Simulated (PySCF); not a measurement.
Gas-phase reaction: 2 GeF₃ + 3 H₂ = Ge₂H₆ + 6 F

Energies from PySCF, thermal terms from the rigid-rotor harmonic-oscillator model, ideal gas at 1 bar. † marks an energy on the PBE0/def2-TZVP geometry and frequencies; other levels use their own. Open shells (unrestricted): GeF₃ (multiplicity 2), F (multiplicity 2); the rest are closed-shell singlets. Spin-orbit splitting is ignored; it lowers the true energy and changes the entropy of F. Ge: all electrons, no relativistic terms. GeF₃: computed as isolated molecules; such fragments, hydroxides, amides, oligomers or adducts are transient or little studied in the gas.

HF/def2-TZVP† gives ΔH°(298 K) = 1388 kJ.

Task: What do ωB97M-V/def2-TZVP†, PBE/def2-SVP, PBE0/def2-QZVP† give?

Result: ωB97M-V/def2-TZVP†: 2098 kJ; PBE/def2-SVP: 2190 kJ; PBE0/def2-QZVP†: 2049 kJ. For scale, ΔH°(298 K) is 1388 kJ at this level, 2098 kJ at ωB97M-V/def2-TZVP†, and runs from 1294 to 2518 kJ over the 19 levels computed.
